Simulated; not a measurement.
# What Cs3SeBr (built on the sites of a database entry of K3BrO) distorts into, part 2 of 3

Aim: this structure of Cs3SeBr (built on the sites of a database entry of K3BrO) is to be tested for unstable modes, and one is followed downhill.

DFT PBE, scalar-relativistic, plane waves, norm-conserving pseudopotentials.

So far, highest frequency on the path or at a solved wavevector (cm⁻¹): step 2 (response at finite wavevector) 128. Also lowest frequency on the path (cm⁻¹): step 2 -37.5.

The structure was built from a prototype and need not be the compound's stable phase.

## Step 6: Relaxation from the frozen mode

Starting from the lowest point found, all atoms and the cell are let go, so that strain and other modes of the same symmetry can join in.

The input, input.yaml:

```yaml
crystal:
  lattice:
    - [6.8766895431, 0.0, 0.0]
    - [0.0, 6.8766895431, 0.0]
    - [0.0, 0.0, 6.8766895431]
  atoms:
    - { symbol: Cs, position: [0.0, 0.0333684957, 0.5] }
    - { symbol: Cs, position: [0.0, 0.4940689601, 0.0] }
    - { symbol: Cs, position: [0.5, 0.0333684957, 0.0] }
    - { symbol: Br, position: [0.5, 0.4127487149, 0.5] }
    - { symbol: Se, position: [0.0, -0.0140521937, 0.0] }
kpoints:
  mp_grid: { grid: [4, 4, 4] }
hamiltonian:
  xc: pbe
  pseudopotentials: { kind: nc }
scf:
  occupations: { method: fixed }
output:
  forces: true
  stress: true
  eigenvalues: true
relax:
  adjacent_minimum: "off"
  f_tol: 0.002
  max_steps: 120
  cell: { stress_tol: 0.03 }
```

Run with:

```bash
$ dft run input.yaml --threads 8 --pin off --max-ram 14336MiB --backend cpu --events-out ev --progress --plain --runs-dir out
```

Numbers of over 12 decimals in the logs are rounded to 6 here.

Output:

```text
[...]
Crystal: 5 atoms, lattice volume = 325.191 Å³
Basis set: ecut = 1170.089609 eV, 29423 PW (Γ), exchange–correlation on 160×160×160 points (8 copies of the dense FFT grid, shifted against one another)
Bands: 30, of which v1, the nominal top of the filled ones, is band 25 counted from 1 (24 counted from 0)
Symmetry: 8 space group operations
[...]
k-points: 18 of 64 (time reversal used)
[...]
SCF iter   1: F=—  HF=-5747.728211 eV  |F-HF|=—  |Δ(HF+E_count)|=         —  Δρ=3.40e-2  dr2=7.01e0  ethr=3.10e-3  ⟨swp⟩=6.3  Hψ=2186  notcnv=0  defer=40
[...]
SCF iter   9: F=-5745.217372 eV  HF=-5745.217372 eV  |F-HF|=4.75e-10  |Δ(HF+E_count)|=   3.39e-7  Δρ=1.64e-6  dr2=1.73e-8  ethr=2.00e-10  ⟨swp⟩=19.0  Hψ=4573  notcnv=0
SCF 1 converged in 9 iterations: F = -5745.217372 eV  dr2 = 1.73e-8
relax step   1: F+E_penalty+E_count = -5745.21737218 eV  Δ(F+E_penalty+E_count) = +0.000e0 eV  max|allowed force component| = 1.843e-1 eV/Å  Δτ_max = 0.0000 Å  P = -0.009 GPa  Ω = 325.191 Å³  (9 SCF iters, dr2 threshold 1.00e-7 eV, accepted)
Crystal: 5 atoms, lattice volume = 326.200 Å³
Basis set: ecut = 1170.089609 eV, 29543 PW (Γ), exchange–correlation on 160×160×160 points (8 copies of the dense FFT grid, shifted against one another)
[...]
iter 1 solved again at ethr=9.85e-6 eV; its pass at ethr=3.10e-3 eV (dr2=4.93e-3 eV) is discarded
[...]
SCF iter   5: F=-5745.235637 eV  HF=-5745.235637 eV  |F-HF|=2.52e-7  |Δ(HF+E_count)|=   7.01e-7  Δρ=8.03e-6  dr2=2.93e-7  ethr=1.00e-9  ⟨swp⟩=15.3  Hψ=4613  notcnv=0
SCF 2 converged in 5 iterations: F = -5745.235637 eV  dr2 = 2.93e-7
relax step   2: F+E_penalty+E_count = -5745.23563689 eV  Δ(F+E_penalty+E_count) = -1.826e-2 eV  max|allowed force component| = 1.934e-1 eV/Å  Δτ_max = 0.0492 Å  P = -0.039 GPa  Ω = 326.200 Å³  energy of the carried Pulay correction = -5.230e-6 eV  (5 SCF iters, dr2 threshold 5.00e-7 eV, accepted)
Crystal: 5 atoms, lattice volume = 328.187 Å³
Basis set: ecut = 1170.089609 eV, 29831 PW (Γ), exchange–correlation on 160×160×160 points (8 copies of the dense FFT grid, shifted against one another)
[...]
SCF iter   6: F=-5745.299754 eV  HF=-5745.299754 eV  |F-HF|=8.52e-8  |Δ(HF+E_count)|=   2.06e-6  Δρ=4.34e-6  dr2=9.52e-8  ethr=1.00e-9  ⟨swp⟩=18.0  Hψ=4408  notcnv=0
SCF 3 converged in 6 iterations: F = -5745.299754 eV  dr2 = 9.52e-8
relax step   3: F+E_penalty+E_count = -5745.29975398 eV  Δ(F+E_penalty+E_count) = -6.412e-2 eV  max|allowed force component| = 1.871e-1 eV/Å  Δτ_max = 0.1925 Å  P = -0.086 GPa  Ω = 328.187 Å³  energy of the carried Pulay correction = -1.548e-5 eV  (6 SCF iters, dr2 threshold 5.00e-7 eV, accepted)
[...]
relax step   4: F+E_penalty+E_count = -5745.35100317 eV  Δ(F+E_penalty+E_count) = -5.125e-2 eV  max|allowed force component| = 1.226e-1 eV/Å  Δτ_max = 0.1950 Å  P = -0.053 GPa  Ω = 328.070 Å³  energy of the carried Pulay correction = -1.488e-5 eV  (6 SCF iters, dr2 threshold 5.00e-7 eV, accepted)
[...]
relax step   5: F+E_penalty+E_count = -5745.37412146 eV  Δ(F+E_penalty+E_count) = -2.312e-2 eV  max|allowed force component| = 2.781e-2 eV/Å  Δτ_max = 0.1950 Å  P = +0.025 GPa  Ω = 327.706 Å³  energy of the carried Pulay correction = -1.301e-5 eV  (6 SCF iters, dr2 threshold 5.00e-7 eV, accepted)
[...]
relax step   6: F+E_penalty+E_count = -5745.37487277 eV  Δ(F+E_penalty+E_count) = -7.513e-4 eV  max|allowed force component| = 9.069e-3 eV/Å  Δτ_max = 0.0334 Å  P = +0.023 GPa  Ω = 329.005 Å³  energy of the carried Pulay correction = -1.969e-5 eV  (6 SCF iters, dr2 threshold 4.83e-8 eV, accepted)
[...]
relax step   7: F+E_penalty+E_count = -5745.37474704 eV  Δ(F+E_penalty+E_count) = +1.257e-4 eV  max|allowed force component| = 1.019e-2 eV/Å  Δτ_max = 0.0053 Å  P = -0.037 GPa  Ω = 331.514 Å³  energy of the carried Pulay correction = -3.252e-5 eV  (7 SCF iters, dr2 threshold 5.14e-9 eV, rejected (line search))
[...]
relax step   8: F+E_penalty+E_count = -5745.37495038 eV  Δ(F+E_penalty+E_count) = -7.762e-5 eV  max|allowed force component| = 7.329e-3 eV/Å  Δτ_max = 0.0070 Å  P = +0.005 GPa  Ω = 329.789 Å³  energy of the carried Pulay correction = -2.371e-5 eV  (9 SCF iters, accepted)
[...]
relax step   9: F+E_penalty+E_count = -5745.37497285 eV  Δ(F+E_penalty+E_count) = -2.247e-5 eV  max|allowed force component| = 1.213e-3 eV/Å  Δτ_max = 0.0025 Å  P = -0.002 GPa  Ω = 330.074 Å³  energy of the carried Pulay correction = -2.516e-5 eV  (5 SCF iters, dr2 threshold 3.36e-9 eV, accepted)
[...]
SCF iter   1: F=—  HF=-5745.375155 eV  |F-HF|=—  |Δ(HF+E_count)|=         —  Δρ=2.20e-5  dr2=1.11e-7  ethr=1.12e-6  ⟨swp⟩=5.1  Hψ=3984  notcnv=0  defer=53
eigensolver tolerance schedule: the retry pair's looser diagonalisation over-reported the residual by 5063.20 of it (diagonalisation noise at an unbounded share of the residual, at the tolerance the schedule requests for it); recorded, not acted on — ethr = c·dr2/N_el stays at c = 1.0e-1
[...]
SCF iter   2: F=—  HF=-5745.375094 eV  |F-HF|=—  |Δ(HF+E_count)|=   6.08e-5  Δρ=1.08e-5  dr2=2.44e-8  ethr=2.22e-10  ⟨swp⟩=3.8  Hψ=1484  notcnv=0  defer=52
[...]
SCF iter   6: F=-5745.375094 eV  HF=-5745.375094 eV  |F-HF|=5.46e-12  |Δ(HF+E_count)|=  3.27e-11  Δρ=3.50e-8  dr2=2.53e-12  ethr=1.00e-12  ⟨swp⟩=8.1  Hψ=2834  notcnv=0
SCF 10 converged in 6 iterations: F = -5745.375094 eV  dr2 = 2.53e-12
relax step  10: F+E_penalty+E_count = -5745.37509408 eV  Δ(F+E_penalty+E_count) = -1.212e-4 eV  max|allowed force component| = 1.200e-3 eV/Å  Δτ_max = 0.0000 Å  P = -0.000 GPa  Ω = 330.074 Å³  stress off target by 3.10e-3 GPa  SCF on the basis re-selected at this cell (its energy is not comparable with the rows above)  (6 SCF iters)
basis re-selected at this cell: Δ(F+E_penalty+E_count) = -1.212e-4 eV, ΔP = +0.002 GPa vs the last step (what re-selecting the basis moved, of the pressure what is left beyond the Pulay correction that the steps carried, after the strain that the cell walked since its last selection, with what the two solves' SCF thresholds leave and, on support functions, any second-order correction that the steps lacked; it is no m [...]
SCF converged after 6 iterations
Free energy (F): -5745.375094 eV
[...]
Internal energy: -5745.375094 eV  (E = F + TS)
E sigma→0 (E₀):  -5745.375094 eV
Fermi energy:    2.314824 eV
[...]
--- Forces (eV/Å), atoms counted from 1 ---
  atom   1  Cs    -0.00000000    -0.00082078    -0.00000000
  atom   2  Cs     0.00000000     0.00119957     0.00000000
  atom   3  Cs     0.00000000    -0.00082078     0.00000000
  atom   4  Br    -0.00000000    -0.00015037     0.00000000
  atom   5  Se     0.00000000     0.00059150    -0.00000000
  max |Σ_I F_I| component: 8.74e-7 eV/Å
--- Stress (GPa, compression-positive) ---
       -0.002109      -0.000000       0.000000
       -0.000000       0.003103      -0.000000
        0.000000      -0.000000      -0.002109
  P = ⅓ Tr σ = -0.0004 GPa (-0.004 kbar)
--- Band table (eV; the first three rows and the last of 18) ---
  k-point 0: bands = [... 21 lower, -0.0199, 2.1891, 2.3148, 2.3148, 3.5236, 4.9549, 5.4203, 5.8335, ... 1 higher]
  k-point 1: bands = [... 21 lower, 0.0288, 1.9395, 2.2522, 2.2870, 3.8939, 4.9943, 5.5276, 5.7305, ... 1 higher]
  k-point 2: bands = [... 21 lower, 0.0541, 1.6944, 2.2172, 2.2603, 4.4366, 4.7386, 5.6930, 5.8109, ... 1 higher]
  k-point 17: bands = [... 21 lower, 0.0960, 1.5189, 1.5684, 1.5684, 5.1010, 5.4317, 5.8640, 5.8640, ... 1 higher]
--- Relaxed structure (9 steps of the walk, 8 accepted, 1 SCFs on fresh bases) ---
  F+E_penalty+E_count = -5745.37509408 eV   max|allowed force component| = 1.200e-3 eV/Å   (the final SCF, on the basis selected at the relaxed cell)
  cell:  # Å, volume = 330.0737 Å³
    - [6.812766, 0, 0]
    - [0, 7.111546, 0.0]
    - [0, 0.0, 6.812766]
  atoms:
    - { symbol: Cs, position: [0, 0.081395, 0.5] }
    - { symbol: Cs, position: [0, 0.501989, 0.0] }
    - { symbol: Cs, position: [0.5, 0.081395, 0] }
    - { symbol: Br, position: [0.5, 0.316010, 0.5] }
    - { symbol: Se, position: [0, -0.021287, 0] }
```

It took 85 s on 8 threads of Arm Neoverse V2, shared host; peak memory 2.7 GiB; 11 min of CPU time.

Relaxation path:

```tsv
step	energy less that of the first step (eV)	largest force component (eV/Å)	pressure (GPa)	volume (Å³)
1	0.0000	0.1843	-0.01	325.19
2	-0.0183	0.1934	-0.04	326.20
3	-0.0824	0.1871	-0.09	328.19
4	-0.1336	0.1226	-0.05	328.07
5	-0.1567	0.0278	0.02	327.71
6	-0.1575	0.0091	0.02	329.00
7	-0.1574	0.0102	-0.04	331.51
8	-0.1576	0.0073	0.01	329.79
9	-0.1576	0.0012	0.00	330.07
10*	-0.1577	0.0012	0.00	330.07
```

Relaxation steps marked * repeat the geometry before them on a plane-wave basis chosen anew for their cell, so energy and pressure can jump there. Relaxation step 7 was tried and not accepted.

The run keeps the 8 symmetry operations that it works with, so distortions that break them were not tested.

```tsv
conventional cell, symmetrised	before	after	change
a (Å)	6.877	6.813	-0.9 %
b (Å)	6.877	6.813	-0.9 %
c (Å)	6.877	7.112	+3.4 %
volume (Å³/atom)	65.04	66.01	+1.5 %
```

The atoms that moved most (Å, as changes of fractional coordinates times the final cell):

```tsv
atom	dx	dy	dz	length
Br4	0.000	-0.688	0.000	0.688
Cs3	0.000	0.342	0.000	0.342
Cs1	0.000	0.342	0.000	0.342
Cs2	0.000	0.056	0.000	0.056
Se5	0.000	-0.051	0.000	0.051
```

The relaxed structure:

```xyz
5
Lattice="6.8128 0.0000 0.0000 0.0000 7.1115 0.0000 0.0000 0.0000 6.8128" Properties=species:S:1:pos:R:3 pbc="T T T"
Cs    0.0000    0.5788    3.4064
Cs    0.0000    3.5699    0.0000
Cs    3.4064    0.5788    0.0000
Br    3.4064    2.2473    3.4064
Se    0.0000   -0.1514    0.0000
```

Numbers from this step:

| Item | Value |
| --- | --- |
| pressure | -3.71e-4 GPa |
| gap on the k-mesh | 1.209 eV |
| volume per atom | 66.01 Å³ |

The distorted start has space group P4mm; the relaxation ends in P4mm.

## Step 7: The new phase in its own primitive cell

The relaxed structure is symmetrised, reduced to its primitive cell and relaxed tightly, as its phonons need.

input.yaml, the sections that differ from step 6:

```yaml
crystal:
  lattice:
    - [6.8127656481, 0.0, 0.0]
    - [0.0, 6.8127656481, 0.0]
    - [0.0, 0.0, 7.1115457345]
  atoms:
    - { symbol: Cs, position: [0.0, 0.5, 0.9186048226] }
    - { symbol: Cs, position: [0.0, 0.0, 0.4980108823] }
    - { symbol: Cs, position: [0.5, 0.0, 0.9186048226] }
    - { symbol: Br, position: [0.5, 0.5, 0.6839898915] }
    - { symbol: Se, position: [0.0, 0.0, 0.0212871084] }
relax:
  adjacent_minimum: "off"
  f_tol: 0.001
  max_steps: 60
  cell: { stress_tol: 0.01 }
# kpoints, hamiltonian, scf, output: as in step 6
```

Output:

```text
[...]
Crystal: 5 atoms, lattice volume = 330.074 Å³
Basis set: ecut = 1170.089609 eV, 30007 PW (Γ), exchange–correlation on 160×160×160 points (8 copies of the dense FFT grid, shifted against one another)
Bands: 30, of which v1, the nominal top of the filled ones, is band 25 counted from 1 (24 counted from 0)
Symmetry: 8 space group operations
[...]
--- Relaxed structure (2 steps of the walk, 2 accepted, 1 SCFs on fresh bases) ---
[...]
cell:  # Å, volume = 330.0936 Å³
    - [6.812760, 0.0, 0]
    - [0.0, 6.812760, 0.0]
    - [0, 0.0, 7.111986]
  atoms:
    - { symbol: Cs, position: [0, 0.500000, 0.918693] }
    - { symbol: Cs, position: [0, 0.0, 0.497856] }
    - { symbol: Cs, position: [0.500000, 0.0, 0.918693] }
    - { symbol: Br, position: [0.500000, 0.500000, 0.684099] }
    - { symbol: Se, position: [0, 0.0, 0.021157] }
[key lines of the parts left out:]
SCF converged after 6 iterations
Free energy (F): -5745.375096 eV
Fermi energy:    2.315231 eV
P = ⅓ Tr σ = 0.0006 GPa (0.006 kbar)
```

Elapsed: 27 s, on 8 threads; peak memory 2.7 GiB.

Little changed from the start: no atom moved by 0.005 Å and no cell edge by 0.1 %.

Numbers from this step:

```yaml
pressure: 5.59e-4 GPa
gap_on_the_k_mesh: 1.208 eV
volume_per_atom: 66.02 Å³
direct_gap_on_mesh: 1.208 eV
```

The largest force component left is 0.16 meV/Å and the pressure is 0.001 GPa, within the tolerances set. The cell now holds 66.02 Å³/atom.

[end of part 2 of 3]

[Logs are printed without paths, hosts, clocks, repeated set-up lines and the standing remarks that a program may print on its own settings, such as how far it seeks lower states.]

[Hosts, paths, dates, database ids (printed as entryN), source tags and the programs' standing remarks are cut or masked in the printed files.]
